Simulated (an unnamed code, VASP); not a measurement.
# Sn2Ge: VASP beside the unnamed code

Wanted: the spread between two codes on one cell, functional and k mesh. The cell is generated by rule, not measured, and may not be a known phase. The cell is taken from a series of runs on this material, whose earlier steps may have relaxed, scaled, displaced or heated it; both programs get it as it stands.

Calculated with the unnamed code; plane waves, with VASP 6.6.1 beside it; LDA.

The structure was built from a prototype and need not be the compound's stable phase.

## 1. Set-up

Symmetry: R-3m, No. 166, trigonal system. Conventional cell: a = 8.309 Å, b = 8.309 Å, c = 20.353 Å, α = 90.00°, β = 90.00°, γ = 120.00°. Nearest to Ge lie 4 Sn at 2.47 to 2.62 Å. Nearest to Ge lie 4 Sn at 2.57 to 2.62 Å. Nearest to Sn lie 2 Ge at 2.57 to 2.62 Å. Nearest to Sn lie 2 Ge at 2.47 to 2.62 Å. Farther neighbours are not listed.

Structure file:

```cif
data_structure
_symmetry_space_group_name_H-M 'P 1'
_symmetry_Int_Tables_number 1
_cell_length_a 8.3092
_cell_length_b 8.3092
_cell_length_c 8.3092
_cell_angle_alpha 90.000
_cell_angle_beta 60.000
_cell_angle_gamma 60.000
_cell_volume 405.67
loop_
_atom_site_label
_atom_site_type_symbol
_atom_site_fract_x
_atom_site_fract_y
_atom_site_fract_z
_atom_site_occupancy
Ge1 Ge 0.97812 0.01094 0.98906 1
Ge2 Ge 0.02188 0.48906 0.51094 1
Ge3 Ge 0.47812 0.26094 0.73906 1
Ge4 Ge 0.52188 0.73906 0.26094 1
Sn5 Sn 0.26700 0.10057 0.89943 1
Sn6 Sn 0.23300 0.64943 0.35057 1
Sn7 Sn 0.73513 0.13243 0.86757 1
Sn8 Sn 0.76487 0.61757 0.38243 1
Sn9 Sn 0.26700 0.63243 0.89943 1
Sn10 Sn 0.23300 0.11757 0.35057 1
Sn11 Sn 0.79887 0.10057 0.36757 1
Sn12 Sn 0.70113 0.64943 0.88243 1
```

## 2. VASP: single point, LDA, pair 1

A single point takes one fixed geometry, so differences don't come from the geometry; what else differs is listed under the comparison.

Lines of VASP's logs that name or quote its potential files are left out.

The input, INCAR:

```
SYSTEM = Sn2Ge
PREC = Accurate
ENCUT = 500
EDIFF = 1E-06
NELM = 120
ISMEAR = 1
SIGMA = 0.2
LREAL = .FALSE.
ALGO = Normal
GGA = PW92
NBANDS = 104
LORBIT = 11
LWAVE = .FALSE.
LCHARG = .FALSE.
ISIF = 2
LASPH = .TRUE.
GGA_COMPAT = .FALSE.
KPAR = 2
```

The input, POSCAR:

```
Sn2Ge
1.0
    5.8755194800      5.8755194800      0.0000000000
    5.8755194800      0.0000000000      5.8755194800
    5.8755194800      0.0000000000     -5.8755194800
Ge Sn
4 8
Direct
    0.9781158960      0.0109420519      0.9890579481
    0.0218841038      0.4890579481      0.5109420519
    0.4781158960      0.2609420519      0.7390579481
    0.5218841038      0.7390579481      0.2609420519
    0.2670010262      0.1005655064      0.8994344936
    0.2329989736      0.6494344936      0.3505655064
    0.7351330653      0.1324334673      0.8675665327
    0.7648669345      0.6175665327      0.3824334673
    0.2670010262      0.6324334673      0.8994344936
    0.2329989736      0.1175665327      0.3505655064
    0.7988689871      0.1005655064      0.3675665327
    0.7011310127      0.6494344936      0.8824334673
```

The input, KPOINTS:

```
Automatic mesh
0
Gamma
6 6 6
0 0 0
```

The projector-augmented-wave data sets are Ge_d and Sn_d (LDA family, release 64).

The run is started by

```bash
$ mpirun -np 2 vasp_std
```

Numbers of over 12 decimals in the logs are rounded to 6 here.

Log:

```text
[banner, memory and clock lines left out]
running    2 mpi-ranks, on    1 nodes
 distrk:  each k-point on    1 cores,    2 groups
 distr:  one band on    1 cores,    1 groups

 POSCAR found type information on POSCAR GeSn
 POSCAR found :  2 types and      12 ions
|                                                                             |
|               ----> ADVICE to this user running VASP <----                  |
|                                                                             |
|     You enforced a specific xc type in the INCAR file but a different       |
|     [... a line on the potential file left out ...]
|     I HOPE YOU KNOW WHAT YOU ARE DOING!                                     |
|                                                                             |

 LDA part: xc-table for (Slater(with rela. corr.)+PW92), standard interpolation
 POSCAR, INCAR and KPOINTS ok, starting setup
 FFT: planning ... GRIDC
 FFT: planning ... GRID_SOFT
 FFT: planning ... GRID
 WAVECAR not read
 entering main loop
       N       E                     dE             d eps       ncg     rms          rms(c)
DAV:   1     0.213794937656E+04    0.21379E+04   -0.76261E+04  8032   0.294E+03
DAV:   2     0.455708695577E+03   -0.16822E+04   -0.16202E+04  6656   0.908E+02
DAV:   3     0.251830218589E+01   -0.45319E+03   -0.44013E+03  6832   0.282E+02
DAV:   4    -0.474301875765E+02   -0.49948E+02   -0.48660E+02  7608   0.100E+02
DAV:   5    -0.495782957286E+02   -0.21481E+01   -0.21307E+01  7344   0.222E+01    0.720E+00
DAV:   6    -0.487345849107E+02    0.84371E+00   -0.15556E+00  8920   0.620E+00    0.358E+00
DAV:   7    -0.485836806745E+02    0.15090E+00   -0.95571E-01  7440   0.346E+00    0.819E-01
DAV:   8    -0.485752067706E+02    0.84739E-02   -0.15007E-01  7584   0.255E+00    0.388E-01
DAV:   9    -0.485750097695E+02    0.19700E-03   -0.22723E-02  7992   0.886E-01    0.128E-01
DAV:  10    -0.485751349120E+02   -0.12514E-03   -0.31272E-03  9848   0.335E-01    0.735E-02
DAV:  11    -0.485751164870E+02    0.18425E-04   -0.30218E-04  7920   0.154E-01    0.186E-02
DAV:  12    -0.485751168251E+02   -0.33807E-06   -0.77124E-05  8272   0.923E-02    0.927E-03
DAV:  13    -0.485751177608E+02   -0.93569E-06   -0.18688E-05  6688   0.365E-02    0.328E-03
DAV:  14    -0.485751185486E+02   -0.78779E-06   -0.76369E-06  4792   0.117E-02
   1 F= -.48575119E+02 E0= -.48575903E+02  d E =0.235366E-02
```

Parts of OUTCAR (step 2):

```text
ion  position               nearest neighbor table
   1  0.978  0.011  0.989-   7 2.47   9 2.62  11 2.62   5 2.62
   2  0.022  0.489  0.511-   6 2.57  10 2.57  12 2.57   8 2.62
   3  0.478  0.261  0.739-   5 2.57   9 2.57  11 2.57   7 2.62
   4  0.522  0.739  0.261-   8 2.47  10 2.62  12 2.62   6 2.62
   5  0.267  0.101  0.899-   3 2.57   1 2.62  10 3.61  12 3.61
   6  0.233  0.649  0.351-   2 2.57   4 2.62  11 3.61   9 3.61
   7  0.735  0.132  0.868-   1 2.47   3 2.62
   8  0.765  0.618  0.382-   4 2.47   2 2.62
   9  0.267  0.632  0.899-   3 2.57   1 2.62   6 3.61  12 3.61
  10  0.233  0.118  0.351-   2 2.57   4 2.62  11 3.61   5 3.61
  11  0.799  0.101  0.368-   3 2.57   1 2.62  10 3.61   6 3.61
  12  0.701  0.649  0.882-   2 2.57   4 2.62   5 3.61   9 3.61

  LATTYP: Found a face centered cubic cell.
 ALAT       =    11.7510389600

 Subroutine GETGRP returns: Found 12 space group operations
 (whereof  6 operations were pure point group operations)

The static configuration has the point symmetry C_3v.
 The point group associated with its full space group is D_3d.

 Found     32 irreducible k-points:

   k-points           NKPTS =     32   k-points in BZ     NKDIM =     32   number of bands    NBANDS=    104

   dimension x,y,z NGX =    64 NGY =   64 NGZ =   64
   dimension x,y,z NGXF=   128 NGYF=  128 NGZF=  128

   ENCUT  =  500.0 eV  36.75 Ry    6.06 a.u.  15.15 15.15 15.15*2*pi/ulx,y,z

   NELECT =     168.0000    total number of electrons

 k-points in reciprocal lattice and weights: Automatic mesh
   0.00000000  0.00000000  0.00000000       0.005
   0.16666667  0.00000000  0.00000000       0.028
   0.33333333  0.00000000  0.00000000       0.028
   0.50000000  0.00000000  0.00000000       0.014
   0.00000000  0.16666667  0.00000000       0.028
  -0.16666667  0.00000000 -0.16666667       0.009
   0.33333333  0.16666667  0.00000000       0.056
   0.33333333  0.00000000  0.16666667       0.028
  -0.16666667 -0.33333333  0.16666667       0.028
[...]
0.50000000 -0.16666667  0.33333333       0.028
  -0.16666667 -0.33333333  0.50000000       0.028

 average (electrostatic) potential at core
       1 -76.0651       2 -76.0747       3 -76.0747       4 -76.0651       5-102.6917
       6-102.6917       7-102.7858       8-102.7858       9-102.6917      10-102.6917
      11-102.6917      12-102.6917

 E-fermi :   4.1343

 k-point     1 :       0.0000    0.0000    0.0000
  band No.  band energies     occupation
    ...
     79       1.9537      2.00000
     80       2.6044      2.00000
     81       3.9815      1.96050
     82       4.1261      1.06927
     83       4.1261      1.06927
     84       4.9687     -0.00000
     85       4.9687     -0.00000
     86       5.0341     -0.00000
     87       5.3128     -0.00000
     88       5.5623     -0.00000
    ...

 k-point     2 :       0.1667    0.0000    0.0000
  band No.  band energies     occupation
    ...
     78       2.0674      2.00000
     79       2.2049      2.00000
     80       2.4490      2.00000
     81       3.7984      2.03887
     82       3.9038      2.06914
     83       4.3912     -0.06991
     84       4.4915     -0.02997
     85       4.6010     -0.00472
     86       4.7353     -0.00018
     87       5.2717     -0.00000
    ...

 k-point     3 :       0.3333    0.0000    0.0000
  band No.  band energies     occupation
    ...
     80       2.8094      2.00000
     81       3.2963      2.00000
     82       3.6721      2.00516
     83       3.7431      2.01838
     84       3.8780      2.06999
     85       4.3389     -0.05467
     86       4.6930     -0.00057
     87       5.0738     -0.00000
     88       5.2360     -0.00000
     89       5.4437     -0.00000
    ...

  Total       -2.7056941     -2.7056941     -2.7056941      1.0120558     -1.0120558     -1.0120558
  in kB      -10.6861303    -10.6861303    -10.6861303      3.9971114     -3.9971114     -3.9971114
  external PRESSURE =     -10.6861303 kB  Pullay stress =       0.0000000 kB

  energy-cutoff  :      500.00
  volume of cell :      405.67
      direct lattice vectors                 reciprocal lattice vectors
     5.875519480  5.875519480  0.000000000     0.000000000  0.170197717  0.000000000
     5.875519480  0.000000000  5.875519480     0.085098858 -0.085098858  0.085098858
     5.875519480  0.000000000 -5.875519480     0.085098858 -0.085098858 -0.085098858

 POSITION                                       TOTAL-FORCE (eV/Angst)
 -----------------------------------------------------------------------------------
     11.62246      5.74694     -5.74694         0.133460      0.133460     -0.133460
      6.00410      0.12858     -0.12858         0.301526      0.301526     -0.301526
      8.68470      2.80918     -2.80918        -0.301526     -0.301526      0.301526
      8.94186      3.06634      2.80918        -0.133460     -0.133460      0.133460
      7.44429      1.56877     -4.69377         0.344921      0.344921     -0.955049
      7.24451      1.36899      1.75601        -0.344921     -0.344921      0.955049
     10.19481      4.31929     -4.31929        -0.475215     -0.475215      0.475215
     10.36951      4.49399      1.38153         0.475215      0.475215     -0.475215
     10.56929      1.56877     -1.56877         0.955049      0.344921     -0.344921
      4.11951      1.36899     -1.36899        -0.955049     -0.344921      0.344921
      7.44429      4.69377     -1.56877         0.344921      0.955049     -0.344921
     13.12003      4.11951     -1.36899        -0.344921     -0.955049      0.344921
 -----------------------------------------------------------------------------------
    total drift:                                0.000001     -0.000000      0.000000

  FREE ENERGIE OF THE ION-ELECTRON SYSTEM (eV)
  ---------------------------------------------------
  free  energy   TOTEN  =       -48.5751185486 eV

  energy  without entropy=      -48.5774722124  energy(sigma->0) =      -48.57590310

 total charge
# of ion       s       p       d       tot
------------------------------------------
    1        1.221   1.162  10.023  12.406
    2        1.218   1.158  10.023  12.399
    3        1.218   1.158  10.023  12.399
    4        1.221   1.162  10.023  12.406
    5        1.269   0.975   9.962  12.207
    6        1.269   0.975   9.962  12.207
    7        1.263   1.007   9.962  12.231
    8        1.263   1.007   9.962  12.231
    9        1.269   0.975   9.962  12.207
   10        1.269   0.975   9.962  12.207
   11        1.269   0.975   9.962  12.207
   12        1.269   0.975   9.962  12.207
--------------------------------------------------
tot         15.021  12.504 119.788 147.313

[... 3 further parts left out ...]
```

The run ends at a pressure of -1.07 GPa, with forces up to 1.1 eV/Å.

## 3. The unnamed code: single point, LDA, pair 1

The unnamed code runs on its default PAW (the set named soft_2) files.

The same cell, functional (in two slightly different forms), mesh and smearing now go to the unnamed code, which takes its cutoff from its data sets.

The input, input.yaml:

```yaml
crystal:
  lattice:
    - [5.87551948, 5.87551948, 0.0]
    - [5.87551948, 0.0, 5.87551948]
    - [5.87551948, 0.0, -5.87551948]
  atoms:
    - { symbol: Ge, position: [-0.0218841039, 0.0109420519, -0.0109420519] }
    - { symbol: Ge, position: [0.0218841039, 0.4890579481, 0.5109420519] }
    - { symbol: Ge, position: [0.4781158961, 0.2609420519, 0.7390579481] }
    - { symbol: Ge, position: [0.5218841039, 0.7390579481, 0.2609420519] }
    - { symbol: Sn, position: [0.2670010263, 0.1005655064, 0.8994344936] }
    - { symbol: Sn, position: [0.2329989737, 0.6494344936, 0.3505655064] }
    - { symbol: Sn, position: [0.7351330654, 0.1324334673, 0.8675665327] }
    - { symbol: Sn, position: [0.7648669346, 0.6175665327, 0.3824334673] }
    - { symbol: Sn, position: [0.2670010263, 0.6324334673, 0.8994344936] }
    - { symbol: Sn, position: [0.2329989737, 0.1175665327, 0.3505655064] }
    - { symbol: Sn, position: [0.7988689873, 0.1005655064, 0.3675665327] }
    - { symbol: Sn, position: [0.7011310127, 0.6494344936, 0.8824334673] }
kpoints:
  mp_grid: { grid: [6, 6, 6] }
hamiltonian:
  xc: lda
scf:
  occupations: { method: methfessel_paxton, width: 0.2 }
output:
  forces: true
  stress: true
  eigenvalues: true
```

The run is started by

```bash
$ dft run input.yaml --threads 8 --pin off --max-ram 14336MiB --backend cpu --events-out ev --progress --plain --runs-dir out
```

Log:

```text
Engine: dft, aarch64-unknown-linux-gnu
Pseudopotentials: kind: paw
Pseudopotential: Ge, paw, valence charge 14, recommended cutoff 420 eV (normal), Ge.paw
Pseudopotential: Sn, paw, valence charge 14, recommended cutoff 420 eV (normal), Sn.paw
Functional definition: SPW92
  exchange = slater_x
  correlation = pw_c
Crystal: 12 atoms, lattice volume = 405.666 Å³
Basis set: ecut = 420 eV, 7823 PW (Γ)
Bands: 101, of which v1, the nominal top of the filled ones, is band 84 counted from 1 (83 counted from 0)
Symmetry: 12 space group operations
Space group: R-3m (ITA 166), of the structure as read, at distance tolerance 7.4e-5 Å
k-points: 32 of 216
Non-local potential: Ge, projectors of the file, l = 0: 2, l = 1: 2, l = 2: 3, l = 3: 1
Non-local potential: Sn, projectors of the file, l = 0: 2, l = 1: 2, l = 2: 2, l = 3: 2
PAW form: soft (Blöchl's): semilocal exchange-correlation on the pseudo side does not see the compensation charge
PAW frozen core: Ge, regenerated for the run's functional, and the local potential with it (the file was generated under x = pbe(κ = 0.804, μ = 0.219515), c = pbe(β = 0.066725))
PAW frozen core: Sn, regenerated for the run's functional, and the local potential with it (the file was generated under x = pbe(κ = 0.804, μ = 0.219515), c = pbe(β = 0.066725))
PAW one-centre angular grid: Ge, 590 points (default); XC on 64 Gauss nodes
PAW one-centre angular grid: Sn, 590 points (default); XC on 64 Gauss nodes
Initial density: superposition of atomic densities (neutral atoms: chi_scale 0, normalization atom), corrected by the library's trained network
Initial wavefunctions: pseudopotential atomic-orbital guess
Functional: x = slater, c = lda
SCF iter   1: F=—  HF=-63891.119085 eV  |F-HF|=—  |Δ(HF+E_count)|=         —  Δρ=5.38e-3  dr2=8.05e-2  ethr=1.77e-3  ⟨swp⟩=6.8  Hψ=13533  notcnv=0
preconditioner: auto → LDOS  [metal: Δε(μ)=0.014 eV  Ē_g=6.862 eV  σ=0.200 eV  W_gap=0.06  n_scr=88 (ndim 8)  ℏωp=12.8 eV  f_vac=0.047  D(μ)=7.57/eV (n_scr^D=50)  β→1.0]
SCF iter   2: F=—  HF=-63891.101630 eV  |F-HF|=—  |Δ(HF+E_count)|=   1.75e-2  S|Δr|=    0.00e0  Δρ=2.49e-3  dr2=2.23e-2  ethr=4.79e-5  ⟨swp⟩=2.0  Hψ=6436  notcnv=0
SCF iter   3: F=—  HF=-63891.088561 eV  |F-HF|=—  |Δ(HF+E_count)|=   1.31e-2  S|Δr|=    0.00e0  Δρ=6.84e-4  dr2=1.65e-3  ethr=1.33e-5  ⟨swp⟩=2.0  Hψ=5705  notcnv=0
SCF iter   4: F=—  HF=-63891.087984 eV  |F-HF|=—  |Δ(HF+E_count)|=   5.77e-4  S|Δr|=    0.00e0  Δρ=1.95e-4  dr2=1.42e-4  ethr=9.82e-7  ⟨swp⟩=2.0  Hψ=5714  notcnv=0
SCF iter   5: F=—  HF=-63891.087911 eV  |F-HF|=—  |Δ(HF+E_count)|=   7.24e-5  S|Δr|=    0.00e0  Δρ=3.77e-5  dr2=8.91e-6  ethr=8.44e-8  ⟨swp⟩=2.0  Hψ=5710  notcnv=0
SCF iter   6: F=—  HF=-63891.087985 eV  |F-HF|=—  |Δ(HF+E_count)|=   7.40e-5  S|Δr|=    0.00e0  Δρ=9.30e-6  dr2=4.38e-7  ethr=5.30e-9  ⟨swp⟩=2.0  Hψ=3744  notcnv=0
SCF iter   7: F=-63891.087985 eV  HF=-63891.087985 eV  |F-HF|=9.41e-8  |Δ(HF+E_count)|=   7.94e-8  S|Δr|=    0.00e0  Δρ=3.35e-6  dr2=9.87e-8  ethr=5.95e-11  ⟨swp⟩=11.3  Hψ=15608  notcnv=0
SCF 1 converged in 7 iterations: F = -63891.087985 eV  dr2 = 9.87e-8
  greatest PAW one-centre occupation: 0.998 electrons in one spin orbital (limit 2), on the Ge atom at site 2 (counted from 0), in its partial waves of l = 2
SCF converged after 7 iterations
Stability not checked: this state was not tested for a lower state beside it, because cold or Methfessel-Paxton smearing, or corrected tetrahedra, fill the levels in a way that the test cannot read (fill_not_monotonic; see scf.lower_state_search)
Free energy (F): -63891.087985 eV
Harris-Foulkes:  -63891.087985 eV  (|F-HF|=9.41e-8)
Internal energy: -63891.090346 eV  (E = F + TS)
E sigma→0 (E₀):  -63891.088575 eV
Entropy (-TS):   0.002361 eV (0.197 meV/atom)
Fermi energy:    6.360374 eV
Step filling:    the computed levels leave a gap of 0.0022 eV = 0.0 smearing widths at the electron count; against every level under it full and every level over it empty, smearing changes F+E_penalty+E_count by +1.501 meV and its σ→0 estimate by +0.911 meV
--- Per-component energies (eV) ---
  E_band       = -1866.223886
  E_kinetic    = 1939.433339
  E_local      = -20685.019757  (includes V_loc(G=0)·N_el)
  E_nonlocal   = 1454.505450
  E_hartree    = 10274.095374
  E_xc         = -3326.630120
  E_vxc        = -1040.074301  (∫ρ·V_xc dr)
  E_paw        = -39709.160194  (= ΣΔE_a)
  E_vpaw       = -4083.278862  (= ΣTr[D̂ρ^β])
  E_aug_tail   = 0.001195  (compensation charges beyond the density's cutoff)
  E_ewald      = -13849.348124
  E_core_change = 11.032491  (= ΣΔE_core)
  E_smearing   = 0.002361  (= −TS)
  E_closure    = -0.000000  (closes the sum)
  Σ components = -63891.087985   (vs F -63891.087985, Δ=0.00e0)
--- Forces (eV/Å), atoms counted from 1 ---
  atom   1  Ge     0.13326793     0.13326793    -0.13326793
  atom   2  Ge     0.30173243     0.30173243    -0.30173243
  atom   3  Ge    -0.30173243    -0.30173243     0.30173243
  atom   4  Ge    -0.13326793    -0.13326793     0.13326793
  atom   5  Sn     0.34326614     0.34326614    -0.95040237
  atom   6  Sn    -0.34326614    -0.34326614     0.95040237
  atom   7  Sn    -0.47446309    -0.47446309     0.47446309
  atom   8  Sn     0.47446309     0.47446309    -0.47446309
  atom   9  Sn     0.95040237     0.34326614    -0.34326614
  atom  10  Sn    -0.95040237    -0.34326614     0.34326614
  atom  11  Sn     0.34326614     0.95040237    -0.34326614
  atom  12  Sn    -0.34326614    -0.95040237     0.34326614
  max |Σ_I F_I| component: 2.22e-16 eV/Å
--- Stress (GPa, compression-positive) ---
       -1.031089       0.402368      -0.402368
        0.402368      -1.031089      -0.402368
       -0.402368      -0.402368      -1.031089
  P = ⅓ Tr σ = -1.0311 GPa (-10.311 kbar)
--- Band table (eV; the first three rows and the last of 32) ---
  k-point 0: bands = [... 80 lower, 6.2086, 6.3562, 6.3562, 7.1991, 7.1991, 7.2664, 7.5349, 7.7842, ... 13 higher]
  k-point 1: bands = [... 80 lower, 6.1254, 6.2302, 6.6489, 6.7011, 6.7276, 7.2514, 7.4674, 7.8999, ... 13 higher]
  k-point 2: bands = [... 80 lower, 5.8625, 5.8715, 6.2427, 6.3001, 6.5296, 6.7864, 7.2142, 7.2740, ... 13 higher]
  k-point 31: bands = [... 80 lower, 5.4895, 5.4895, 5.8085, 5.8085, 6.1367, 6.2266, 7.1640, 7.1640, ... 13 higher]
```

Elapsed: 10 s, on 8 threads of Arm Neoverse V2, shared host; peak memory 2.3 GiB.

The run ends at a pressure of -1.03 GPa, with forces up to 1.1 eV/Å.

## 4. Differences

Known differences besides the potentials themselves: the cutoff is 420 eV in the unnamed code and 500 eV in VASP; VASP's log shows a relativistic correction to its local exchange, the unnamed code's none. Total energies have different zeros and are not compared.

Both answers:

| quantity | unnamed code | VASP | difference |
| --- | --- | --- | --- |
| pressure (GPa) | -1.03 | -1.07 | +0.04 |

Forces on 7 of the 12 atoms, those with the largest forces and the largest differences (eV/Å; atoms numbered as in POSCAR):

| atom | unnamed code x, y, z | VASP x, y, z |
| --- | --- | --- |
| Sn5 | 0.343, 0.343, -0.950 | 0.345, 0.345, -0.955 |
| Sn6 | -0.343, -0.343, 0.950 | -0.345, -0.345, 0.955 |
| Sn8 | 0.474, 0.474, -0.474 | 0.475, 0.475, -0.475 |
| Sn9 | 0.950, 0.343, -0.343 | 0.955, 0.345, -0.345 |
| Sn10 | -0.950, -0.343, 0.343 | -0.955, -0.345, 0.345 |
| Sn11 | 0.343, 0.950, -0.343 | 0.345, 0.955, -0.345 |
| Sn12 | -0.343, -0.950, 0.343 | -0.345, -0.955, 0.345 |

The forces differ by 2.1 meV/Å r.m.s., which is 0.4 % of the r.m.s. force of 0.497 eV/Å (both taken over all components).

[end of part 1 of 2]

[Lines on the potential files, build, host, timing and source positions are cut from VASP's logs without a mark.]

[Logs are printed without paths, hosts, clocks, repeated set-up lines and the standing remarks that a program may print on its own settings, such as how far it seeks lower states.]

[Hosts, paths, dates, database ids (printed as entryN), source tags and the programs' standing remarks are cut or masked in the printed files.]

[VASP runs that did not converge can be left out without a line of their own.]
